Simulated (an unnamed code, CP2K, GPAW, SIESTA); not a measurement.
ScAu₂ (P1, 3 atoms in the cell) computed with different codes at matched settings

Self-consistent single point.

```xyz
3
Lattice="-1.7721 1.7721 4.3885 1.7721 -1.7721 4.3885 1.7721 1.7721 -4.3885" Properties=species:S:1:pos:R:3 pbc="T T T"
Sc     0.0124     0.0071     0.0073
Au     0.0048    -0.0080     5.7915
Au    -0.0173     0.0010     2.9782
```

Shared settings, as the unnamed code writes them: kpoints.mp_grid.grid = 6 6 7; scf.occupations.method = fermi_dirac; scf.occupations.width = 0.1 eV. Potentials and cutoffs stand in the table.

| code | model | pressure (GPa) | largest force (eV/Å) | cutoff |
|---|---|---|---|---|
| CP2K | PBEsol, GPW, DZVP-MOLOPT-SR-GTH basis, GTH-PBE potentials (GTH_POTENTIALS) | -0.22 | 0.418 | grid 600 Ry |
| SIESTA | GGA PBEsol, numerical atomic orbitals DZP, PseudoDojo PBEsol standard norm-conserving potentials (rewritten from UPF to PSML) | -7.34 | 0.495 | grid 400 Ry |
| GPAW | PBEsol, GPAW PAW datasets PBEsol (made by gpaw-setup) | -2.80 | 0.377 | 850 eV |
| unnamed code | PBEsol, PAW files made with PBE | -3.60 | 0.363 | default |

Size of the force on each atom (eV/Å): Sizes of forces hide their directions.

```csv
code,Sc1,Au2,Au3
CP2K,0.142,0.418,0.364
SIESTA,0.138,0.495,0.441
GPAW,0.136,0.377,0.326
unnamed code,0.132,0.363,0.313
```

On the unnamed code's run: spin-orbit coupling is off.

The spread over the programs that give each value: pressure within 7.12 GPa; largest force within 0.132 eV/Å.

CP2K and SIESTA use small atom-centred bases, whose incompleteness enters pressures, forces and empty levels differently from a plane-wave cutoff. The unnamed code's pressure is given at a fixed set of plane waves, as the other plane-wave codes print theirs; with its correction for the finite basis it is -3.57 GPa. In the pressure, CP2K (by 2.98) and SIESTA (by 4.14) lie more than 1 GPa from the median of the plane-wave programs. In the force vectors, SIESTA (by 0.126) lies more than 0.08 eV/Å from the median of the plane-wave programs.

The starting cell comes from a database of computed structures (which also holds hypothetical and non-ambient phases and stackings), without a prior relaxation at this level. Its atoms were displaced at random from the sites of space group no. 139.

Keys are those of the unnamed code.
